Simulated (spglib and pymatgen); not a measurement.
# Mo$_{3}$S$_{4}$ in R-3

Space group R-3, hexagonal axes (No. 148); a = b = 9.2889 Å, c = 10.9841 Å, α = β = 90.00°, γ = 120.00°

| atom | site | symmetry | x | y | z |
|---|---|---|---|---|---|
| Mo | 18f | 1 | 0.0160 | 0.1772 | 0.3893 |
| S | 18f | 1 | 0.0186 | 0.3817 | 0.2486 |
| S | 6c | 3. | 0.0000 | 0.0000 | 0.2210 |

Question: State what symmetry allows for the dielectric, piezoelectric and elastic tensors.

Answer: 
```
Quantity                                                                                                             Result
------------------------  -------------------------------------------------------------------------------------------------
Point group                                                                                                              -3
Centre of inversion                                                                                                     yes
Chiral (Sohncke) group                                                                                                   no
Spontaneous polarisation                                                                                          forbidden
Dielectric tensor                                                                     2 independent; non-zero ε11, ε22, ε33
Piezoelectric tensor                                                                                               all zero
Elastic tensor            7 independent; non-zero C11, C12, C13, C14, C15, C22, C23, C24, C25, C33, C44, C46, C55, C56, C66
```

(Cartesian frame: a along x, b in the xy plane; Voigt indices.)

Structure: Materials Project mp-2164, relaxed with DFT. Worked out with spglib and pymatgen to 0.01 Å.
